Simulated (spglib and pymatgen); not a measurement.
Space group Aea2 (No. 41); a = 6.0241 Å, b = 6.0041 Å, c = 6.0226 Å, α = 90.00°, β = 90.00°, γ = 90.00°

| atom | site | symmetry | x | y | z |
|---|---|---|---|---|---|
| Pb | 4a | ..2 | 0.0000 | 0.0000 | 0.4775 |
| F | 8b | 1 | 0.2352 | 0.2425 | 0.2161 |

Task: Describe the stacking of atomic layers parallel to (100) and the surface mesh of an ideal cut.

Result: Surface mesh 4.252 Å × 4.252 Å, angle 90.2°, area 18.08 Å². The stacking repeats (up to a lateral shift) every 6.024 Å. Layers (atoms within 0.1 Å grouped), per mesh:

```tsv
layer	height (Å)	atoms	formal charge	gap to next (Å)
1	0.00	Pb	+2	1.42
2	1.42	F	-1	0.18
3	1.59	F	-1	1.42
4	3.01	Pb	+2	1.42
5	4.43	F	-1	0.18
6	4.61	F	-1	1.42
```

With formal charges Pb +2, F -1: the layers are charged, but a repeat unit that starts at layer 6 has no dipole, Tasker type II (non-polar for that cut).

Structure: Materials Project mp-685150, relaxed with DFT. Worked out with spglib and pymatgen to 0.01 Å.
